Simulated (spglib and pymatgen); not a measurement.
**ErZnSn: one structure**

This cell was written in a non-standard basis with a shifted origin.

```xyz
12
Lattice="2.1035 -11.2408 11.8740 7.6122 -0.2035 0.9376 -3.9185 1.8910 0.8318" Properties=species:S:1:pos:R:3 pbc="T T T"
Er     2.3180    -5.5657     8.0667
Er     1.8643    -7.9031    11.2431
Er     3.2255    -0.8908     1.7138
Er     2.7718    -3.2282     4.8902
Sn    -0.4674    -6.7757     9.4907
Sn     5.5149    -2.2365     3.7628
Sn     0.0287    -4.2200     6.0176
Sn     8.1146   -10.9216    12.1639
Zn     4.6977    -6.4467     9.4843
Zn     5.0134    -4.8204     7.2742
Zn     0.8460    -0.0098     0.2962
Zn     0.5303    -1.6361     2.5063
```

Problem. Determine the space group and list the independent atoms.

Solution. Hexagonal, point group 6/mmm, Pearson symbol hP12; the primitive cell holds 12 atoms. Sites, in one of the equivalent choices of origin:

Space group P6₃/mmc (No. 194); a = b = 4.4297 Å, c = 15.8793 Å, α = β = 90.00°, γ = 120.00°

```
atom  site  symmetry       x       y       z
----  ----  --------  ------  ------  ------
Er      2b      -6m2  0.0000  0.0000  0.2500
Er      2a      -3m.  0.0000  0.0000  0.0000
Zn      4f       3m.  0.3333  0.6667  0.1630
Sn      4f       3m.  0.6667  0.3333  0.1133
```

The structure is the DFT-relaxed one (GGA, GGA+U or r2SCAN) of Materials Project entry mp-1212948. Analysis: spglib and pymatgen, 0.01 Å.
